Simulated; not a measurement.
**Uncharged defects in Zr (hcp)**

Each row is a formation energy against the perfect crystal and the reservoirs in brackets; V_X is an empty X site, X_Y an X atom on a Y site, X_i an atom off the sites. Values in eV.

Computed with an electronic-structure code (plane waves, PAW), its PAW set soft_1, cutoff 420 eV, 500 eV for r2SCAN. The structures are at rest with PBE, within the held lattices; other levels are single points on them. Neutral cells; Fermi-Dirac smearing of at most 0.10 eV in the solids, energies taken to zero width. The lattices are those relaxed with PBE, so at other levels the solids can be strained, which adds to the spread. Larger cells are relaxed from a start prepared with the learned potential CHGNet, on a coarser mesh till forces fall under 0.03 eV/Å, which some starts already meet. A dispersion term (D3(BJ), or D4 for r2SCAN) was computed beside these levels and is taken off wherever the name lacks it. Space groups of crystals are read within 0.01 Å. Nuclei at rest; no vibrational terms. The structures are the rest points that the relaxations reached, not proven lowest. No correction for cell size. For some rows: mesh and cell size may move defect energies by 0.1 eV or more. For some rows: the cell is small for its defects, so this is an ordered compound on the host's lattice rather than an isolated defect. For some rows a cell is symmetric and got no random move, so less symmetric positions weren't tried.

```csv
system,PBE,r2SCAN,PBEsol,RPBE,LDA
O_i (36 sites; O_i amid 6 Zr; O2 (gas)),-5.47,-6.02,-5.85,-5.04,-6.42
O_i (36 sites; O_i amid 6 Zr; ZrO2 (P2₁/c)),-0.34,-0.41,…,-0.20,-0.70
O_i (8 sites; O_i amid 6 Zr; O2 (gas)),-5.49,-6.05,-5.86,-5.06,-6.42
V_Zr (36 sites; V_Zr amid 12 Zr),2.11,2.31,2.40,1.96,2.51
```

**Question.** What belongs in the gaps?

**Answer.** 
- O_i (36 sites; O_i amid 6 Zr; ZrO2 (P2₁/c)), PBEsol: -0.57

The program is a first-principles code.
